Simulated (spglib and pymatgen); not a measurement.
A powder of Tm is cubic.

Simulated powder pattern, Mo Kα, λ = 0.71073 Å (kinematic, ideal powder, no thermal factors, no anomalous dispersion; the 18 strongest lines at most, above 1 %, up to 2θ = 45°):

```json
[
 {"2θ (°)": "14.33", "I/Imax (%)": "100"},
 {"2θ (°)": "16.56", "I/Imax (%)": "52"},
 {"2θ (°)": "23.50", "I/Imax (%)": "41"},
 {"2θ (°)": "27.63", "I/Imax (%)": "51"},
 {"2θ (°)": "28.88", "I/Imax (%)": "15"},
 {"2θ (°)": "33.47", "I/Imax (%)": "7.1"},
 {"2θ (°)": "36.58", "I/Imax (%)": "21"},
 {"2θ (°)": "37.56", "I/Imax (%)": "20"},
 {"2θ (°)": "41.30", "I/Imax (%)": "14"},
 {"2θ (°)": "43.94", "I/Imax (%)": "15"}
]
```

Problem. What lattice and cell parameters give these lines?

Solution. With 1/d² = (h² + k² + l²)/a², the values of sin²θ stand in the ratios 3 : 4 : 8 : 11 : 12 : 16 : 19 : 20 : 24 : 27. Centring F, a = b = c = 4.936 Å, α = β = γ = 90.00°. Lines: 14.33° (111), 16.56° (200), 23.50° (220), 27.63° (311), 28.88° (222), 33.47° (400), 36.58° (331), 37.56° (420), 41.30° (422), 43.94° (511)+(333). The structure behind the pattern has space group Fm-3m (No. 225); the lines alone need not fix it.

The structure is the DFT-relaxed one (GGA, GGA+U or r2SCAN) of Materials Project entry mp-10660. Analysis: spglib and pymatgen, 0.01 Å.
